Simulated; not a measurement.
Species: C₄H₁₁Ge, net charge -1, singlet state. It need not be the lowest isomer of its formula. Whether it binds its extra electron was not tested at this geometry. 
Geometry from a B3LYP-D3(BJ)/def2-TZVP optimisation:
```
Ge
C 1 1.8841
H 2 1.0967 1 112.28
H 2 1.0967 3 109.51 1 -125.44
C 1 2.0054 2 111.84 3 59.25
H 5 1.0917 1 109.78 2 56.04
H 5 1.0934 6 108.05 1 120.04
H 5 1.0939 6 109.05 7 117.50
C 1 2.0054 2 111.84 3 176.84
H 9 1.0917 1 109.78 2 -56.04
H 9 1.0934 10 108.05 1 -120.04
H 9 1.0939 10 109.05 11 -117.50
C 1 2.0448 2 124.11 3 -61.95
H 13 1.0937 1 109.64 2 59.09
H 13 1.0937 14 107.81 1 119.31
H 13 1.0965 14 108.54 15 117.38
```
Charge -1, spin multiplicity 1.

Basis-set convergence of Hartree-Fock and CCSD(T) correlation energies (hartree) with the program. Correlated levels leave the core frozen unless marked. Spin-orbit coupling is left out. Frozen are the shells of the preceding noble gas and the d and f shells that filled before the atom's block. Non-relativistic. This anion needs diffuse functions, which these sets lack.

```csv
basis,functions,E(HF),"E(corr, CCSD(T))"
cc-pVDZ,138,-2233.14888,-0.79519
cc-pVTZ,317,-2233.28149,-0.95724
cc-pVQZ,618,…,…
```

### Question
Complete the blanks.

### Answer

- cc-pVQZ, E(HF): -2233.29837
- cc-pVQZ, E(corr, CCSD(T)): -1.00450
